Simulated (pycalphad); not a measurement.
Computed with pycalphad from the COST 507 light-alloy database (1999), at 1 atm. The database dates from 1999; later assessments differ in places, in temperatures and in the compounds included. Kinetics are ignored, which matters at the lower temperatures.

Molar enthalpy of Cu-1.125Al (wt.%) in equilibrium (SER reference):

```tsv
T (°C)	H (kJ/mol)	phases
1227	44.49	liquid
1167	42.60	liquid
1107	40.70	liquid
1087	40.07	liquid
1067	26.57	fcc
1047	25.97	fcc
987	24.19	fcc
927	22.42	fcc
867	20.67	fcc
807	18.93	fcc
747	17.19	fcc
687	15.48	fcc
627	13.77	fcc
567	12.09	fcc
507	10.42	fcc
447	8.76	fcc
387	7.13	fcc
327	5.51	fcc
267	3.92	fcc
```

Cooling from 1087 °C to 1067 °C, across the freezing range, releases 13.5 kJ/mol, or 216 J/g. The slope is 32 J/(mol K) in the liquid and 30 J/(mol K) just below the solidus, where it includes any heat of precipitation. Liquidus 1086 °C, solidus 1086 °C. Changes were sought between steps of 20 K, so a narrower field can be missed.
